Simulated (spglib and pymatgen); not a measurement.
```yaml
crystal:
  lattice:
    - [3.54920, -5.58434, 0.00000]
    - [3.54920, 5.58434, 0.00000]
    - [-3.29262, 0.00000, 3.90225]
  atoms:
    - { symbol: Sm, position: [0.63179, 0.36821, 0.25000] }
    - { symbol: Sm, position: [0.36821, 0.63179, 0.75000] }
    - { symbol: Ta, position: [0.09988, 0.90012, 0.25000] }
    - { symbol: Ta, position: [0.90012, 0.09988, 0.75000] }
    - { symbol: O, position: [0.79348, 0.73054, 0.79385] }
    - { symbol: O, position: [0.20652, 0.26946, 0.20615] }
    - { symbol: O, position: [0.26946, 0.20652, 0.70615] }
    - { symbol: O, position: [0.73054, 0.79348, 0.29385] }
    - { symbol: O, position: [0.36083, 0.94527, 0.16043] }
    - { symbol: O, position: [0.63917, 0.05473, 0.83957] }
    - { symbol: O, position: [0.05473, 0.63917, 0.33957] }
    - { symbol: O, position: [0.94527, 0.36083, 0.66043] }
```

Question: Convert this structure to an XYZ file.

Answer: 
```xyz
12
Lattice="3.5492 -5.5843 0.0000 3.5492 5.5843 0.0000 -3.2926 0.0000 3.9023" Properties=species:S:1:pos:R:3 pbc="T T T"
Sm     2.7260    -1.4719     0.9756
Sm     1.0797     1.4719     2.9267
Ta     2.7260     4.4688     0.9756
Ta     1.0797    -4.4688     2.9267
O      2.7952    -0.3515     3.0978
O      1.0106     0.3515     0.8044
O     -0.6357    -0.3515     2.7556
O      4.4415     0.3515     1.1467
O      4.1074     3.2637     0.6260
O     -0.3016    -3.2637     3.2762
O      1.3447     3.2637     1.3251
O      2.4611    -3.2637     2.5772
```

Structure: Materials Project mp-3756, relaxed with DFT. Analysis: spglib and pymatgen, 0.01 Å.
